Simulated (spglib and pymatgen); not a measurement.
Space group Fm-3m (No. 225); a = 10.497 Å, b = 10.497 Å, c = 10.497 Å, α = 90.00°, β = 90.00°, γ = 90.00°

```csv
atom,site,symmetry,x,y,z
Ta,8c,-43m,0.2500,0.2500,0.2500
Co,4a,m-3m,0.0000,0.0000,0.0000
Co,32f,.3m,0.3834,0.3834,0.3834
Co,48h,m.m2,0.0000,0.1690,0.1690
B,24e,4m.m,0.0000,0.0000,0.2747
```

Primitive lattice vectors (Å):
```
0.0000  5.2487  5.2487
5.2487  0.0000  5.2487
5.2487  5.2487  0.0000
```

**Question.** Compute the reciprocal basis b1, b2, b3 (a_i·b_j = 2π δ_ij).

**Answer.** rows in 1/Å:
```
-0.5985   0.5985   0.5985
 0.5985  -0.5985   0.5985
 0.5985   0.5985  -0.5985
```

Zone volume 0.8577 Å⁻³.

**Question.** Reduce the Γ-centred 6×6×6 Monkhorst–Pack mesh by symmetry and time reversal: how many points are left?

**Answer.** 16 of 216.

Structure: Materials Project mp-1193985, relaxed with DFT. Analysis: spglib and pymatgen, 0.01 Å.
